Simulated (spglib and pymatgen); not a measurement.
Space group I4/mcm (No. 140); a = b = 8.056 Å, c = 22.884 Å, α = β = γ = 90.00°

| atom | site | symmetry | x | y | z |
|---|---|---|---|---|---|
| Pr | 16l | ..m | 0.3359 | 0.1641 | 0.1885 |
| Pr | 8f | 4.. | 0.0000 | 0.0000 | 0.1098 |
| Fe | 16l | ..m | 0.3220 | 0.1780 | 0.0596 |
| Fe | 16k | m.. | 0.0669 | 0.2110 | 0.0000 |
| Fe | 16l | ..m | 0.1140 | 0.3860 | 0.0954 |
| Fe | 4d | m.mm | 0.0000 | 0.5000 | 0.0000 |
| Cu | 4a | 422 | 0.0000 | 0.0000 | 0.2500 |

Primitive lattice vectors (Å):
```
 -4.0278    4.0278   11.4421
  4.0278   -4.0278   11.4421
  4.0278    4.0278  -11.4421
```

Compute the reciprocal basis b1, b2, b3 (a_i·b_j = 2π δ_ij).

rows in 1/Å:
```
0.0000  0.7800  0.2746
0.7800  0.0000  0.2746
0.7800  0.7800  0.0000
```

Zone volume 0.3341 Å⁻³.

Reduce the Γ-centred 6×6×6 Monkhorst–Pack mesh by symmetry and time reversal: how many points are left?

30 of 216.

Coordinates from mp-1197841 of the Materials Project (computed, not measured). By spglib and pymatgen, symprec 0.01 Å.
